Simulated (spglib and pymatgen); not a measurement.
Space group P6₃mc (No. 186); a = 4.492 Å, b = 4.492 Å, c = 7.249 Å, α = 90.00°, β = 90.00°, γ = 120.00°

| atom | site | symmetry | x | y | z |
|---|---|---|---|---|---|
| Ho | 2a | 3m. | 0.0000 | 0.0000 | 0.4925 |
| Cu | 2b | 3m. | 0.6667 | 0.3333 | 0.3185 |
| Sn | 2b | 3m. | 0.3333 | 0.6667 | 0.2230 |

**Question.** What layers does a cut along (100) meet, and what is the surface unit cell?

**Answer.** Surface mesh 4.492 Å × 7.249 Å, angle 90.0°, area 32.56 Å². The stacking repeats (up to a lateral shift) every 3.890 Å. Layers (atoms within 0.1 Å grouped), per mesh:

```json
[
 {"layer": "1", "height (Å)": "0.00", "atoms": "Cu Sn", "gap to next (Å)": "1.30"},
 {"layer": "2", "height (Å)": "1.30", "atoms": "Ho2", "gap to next (Å)": "1.30"},
 {"layer": "3", "height (Å)": "2.59", "atoms": "Cu Sn", "gap to next (Å)": "1.30"}
]
```

Coordinates from mp-1024954 of the Materials Project (computed, not measured). (spglib and pymatgen; tolerance 0.01 Å.)
